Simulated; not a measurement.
Input and output of a self-consistent single point for a (001) slab of KTaO3 (cut from a parent of space group no. 221; 10 atoms in the cell) (unnamed code).

Method of the run: PBE (plane waves, PAW; the unnamed code).

```
CELL_PARAMETERS angstrom
      4.00995     0.00000     0.00000
      0.00000     4.00995     0.00000
      0.00000     0.00000    20.01498
ATOMIC_POSITIONS crystal
  K  0.00000 0.00000 0.44991
  Ta 0.50000 0.50000 0.34974
  O  0.50000 0.00000 0.34974
  O  0.00000 0.50000 0.34974
  O  0.50000 0.50000 0.44991
  K  0.00000 0.00000 0.65026
  Ta 0.50000 0.50000 0.55009
  O  0.50000 0.00000 0.55009
  O  0.00000 0.50000 0.55009
  O  0.50000 0.50000 0.65026
```

Reference input (self-consistent single point, DFT, PBE, plane waves, default PAW files): basis.ecutwfc = 420 eV; kpoints.mp_grid.grid = 6 6 1; hamiltonian.xc = pbe; hamiltonian.pseudopotentials = {kind: paw} (the program's default PAW files); scf.occupations.method = fermi_dirac; scf.occupations.width = 0.02 eV. This run's input differs from it in these lines:

Input for the unnamed code:
```diff
@@ -21,3 +21,3 @@
   mp_grid:
-    grid: [6, 6, 1]
+    grid: [8, 8, 1]
 hamiltonian:
```

The program printed (abridged):

```
SCF iter   1: F=—  HF=-26353.717570 eV  |F-HF|=—  |Δ(HF+E_count)|=         —  Δρ=6.63e-3  dr2=9.57e-1  ethr=1.77e-3  ⟨swp⟩=7.2  Hψ=3075  notcnv=0  defer=3
all-band conjugate gradients solve this SCF's bands
preconditioner: auto → Resta (q_TF=auto, 2.163 Å⁻¹)
SCF iter   2: F=—  HF=-26353.906262 eV  |F-HF|=—  |Δ(HF+E_count)|=   1.89e-1  Δρ=3.72e-2  dr2=2.15e1  ethr=1.20e-3  ⟨swp⟩=2.9  Hψ=1220  notcnv=0  defer=89  recentre
   [... lines left out ...]
SCF iter  14: F=—  HF=-26353.595390 eV  |F-HF|=—  |Δ(HF+E_count)|=   1.74e-3  Δρ=4.03e-5  dr2=2.51e-5  ethr=6.11e-8  ⟨swp⟩=2.1  Hψ=1119  notcnv=0  defer=67
SCF iter  15: F=—  HF=-26353.595389 eV  |F-HF|=—  |Δ(HF+E_count)|=   1.92e-6  Δρ=1.20e-5  dr2=4.68e-7  ethr=3.13e-8  ⟨swp⟩=1.0  Hψ=683  notcnv=0  defer=67
SCF iter  16: F=—  HF=-26353.595389 eV  |F-HF|=—  |Δ(HF+E_count)|=   2.13e-7  Δρ=8.58e-6  dr2=1.91e-7  ethr=5.85e-10  ⟨swp⟩=2.0  Hψ=1108  notcnv=0  defer=67
SCF iter  17: F=-26353.595389 eV  HF=-26353.595389 eV  |F-HF|=2.80e-10  |Δ(HF+E_count)|=   4.26e-9  Δρ=1.23e-6  dr2=6.14e-9  ethr=1.25e-10  ⟨swp⟩=14.6  Hψ=3450  notcnv=0
SCF 1 converged in 17 iterations: F = -26353.595389 eV  dr2 = 6.14e-9
Free energy (F): -26353.595389 eV
Internal energy: -26353.593225 eV  (E = F + TS)
E sigma→0 (E₀):  -26353.594307 eV
Entropy (-TS):   -0.002164 eV (-0.216 meV/atom)
Fermi energy:    1.639675 eV
--- Forces (eV/Å), atoms counted from 1 ---
  atom   1  K      0.00000000    -0.00000000     0.48826037
  atom   2  Ta     0.00000000     0.00000000     5.46823531
  atom   3  O     -0.00000000    -0.00000000    -1.45979894
  atom   4  O     -0.00000000     0.00000000    -1.45979894
  atom   5  O     -0.00000000     0.00000000    -5.16229768
  atom   6  K      0.00000000     0.00000000     0.55224098
  atom   7  Ta     0.00000000    -0.00000000     6.44089017
  atom   8  O     -0.00000000     0.00000000    -1.05379193
  atom   9  O     -0.00000000    -0.00000000    -1.05379193
  atom  10  O     -0.00000000     0.00000000    -2.76018296
--- Stress (GPa, compression-positive) ---
       -0.831687       0.000000      -0.000000
        0.000000      -0.831687       0.000000
       -0.000000       0.000000      -2.652025
  P = ⅓ Tr σ = -1.4385 GPa (-14.385 kbar)
  The stress holds the Pulay correction. Without it, at fixed plane waves, as pw.x and ABINIT print it: P = -1.6617 GPa
```

The run converged in 17 iterations. Against the reference run the free energy hardly moves (within 1 meV/atom) and the largest force goes from 6.365 to 6.441 eV/Å.

The starting cell has typed, rounded lattice constants, without a prior relaxation at this level. The slab is cut from that crystal, and its faces are unrelaxed. Its lattice was rescaled by up to half a per cent. Spin polarisation is off. The two faces of this cut differ, and no dipole correction was used. Forces in this geometry exceed 1 eV/Å.
